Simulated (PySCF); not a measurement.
Gas-phase reaction: 6 SiH2(NH2)2 → 3 Si(NH2)4 + c-Si3H6 + 3 H2

Method: PySCF energies plus ideal-gas RRHO corrections (1 bar). † marks an energy on the PBE0/def2-TZVP geometry and frequencies. MP2 freezes the core. All species are closed-shell singlets. No R ln 2 is added for the mirror-image form of SiH2(NH2)2. SiH2(NH2)2, Si(NH2)4, c-Si3H6: computed as isolated molecules; such fragments, hydroxides, amides, oligomers or adducts are transient or little studied in the gas. MP2 isn't extrapolated to the basis-set limit; its ΔH°(298 K) is 85.6 kJ in def2-SVP and 57.1 kJ in def2-TZVPP. The harmonic model lacks anharmonicity and excited electronic states, which grow with temperature; levels with a mode under 35 cm⁻¹ are left out. Internal rotation in SiH2(NH2)2, Si(NH2)4 is treated as a harmonic vibration of one conformer, which makes the entropy rough.

ΔH° and ΔS° at 298 K: BLYP/def2-TZVP† 88 kJ, -31 J/K; HF/def2-TZVP† 172 kJ, -31 J/K; MP2/def2-SVP† 86 kJ, -31 J/K; r2SCAN/def2-TZVP† 31 kJ, -31 J/K; ωB97M-V/def2-TZVP† 64 kJ, -31 J/K.

Question: With the heat capacities included, give log10 K (1 bar) at 600, 800, 1200, 1400, 2500 K from BLYP/def2-TZVP†, HF/def2-TZVP†, MP2/def2-SVP†, r2SCAN/def2-TZVP†, ωB97M-V/def2-TZVP†.

Answer: 
| T (K) | BLYP/def2-TZVP† | HF/def2-TZVP† | MP2/def2-SVP† | r2SCAN/def2-TZVP† | ωB97M-V/def2-TZVP† |
|---|---|---|---|---|---|
| 600 | -8.6 | -15.9 | -8.4 | -3.6 | -6.5 |
| 800 | -6.2 | -11.7 | -6.1 | -2.5 | -4.7 |
| 1200 | -3.7 | -7.4 | -3.6 | -1.2 | -2.7 |
| 1400 | -3.0 | -6.1 | -2.9 | -0.8 | -2.1 |
| 2500 | -1.1 | -2.8 | -1.0 | 0.1 | -0.6 |
